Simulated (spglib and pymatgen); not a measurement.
```
CELL_PARAMETERS angstrom
      7.13328     0.00000     0.00000
      0.00000     4.31423     0.00000
      0.00000     0.00000     7.77179
ATOMIC_POSITIONS crystal
  Ca 0.02276 0.25000 0.32416
  Ca 0.97724 0.75000 0.67584
  Ca 0.47724 0.75000 0.82416
  Ca 0.52276 0.25000 0.17584
  Al 0.14210 0.25000 0.93678
  Al 0.85790 0.75000 0.06322
  Al 0.35790 0.75000 0.43678
  Al 0.64210 0.25000 0.56322
  Pt 0.28752 0.25000 0.61916
  Pt 0.71248 0.75000 0.38084
  Pt 0.21248 0.75000 0.11916
  Pt 0.78752 0.25000 0.88084
```

**Question.** Give the reciprocal lattice vectors (with 2π) and the volume of the Brillouin zone.

**Answer.** rows in 1/Å:
```
0.8808  0.0000  0.0000
0.0000  1.4564  0.0000
0.0000  0.0000  0.8085
```

Zone volume 1.037 Å⁻³.

**Question.** Reduce the Γ-centred 6×10×6 Monkhorst–Pack mesh by symmetry and time reversal: how many points are left?

**Answer.** 96 of 360.

Coordinates from mp-1102631 of the Materials Project (computed, not measured). By spglib and pymatgen, symprec 0.01 Å.
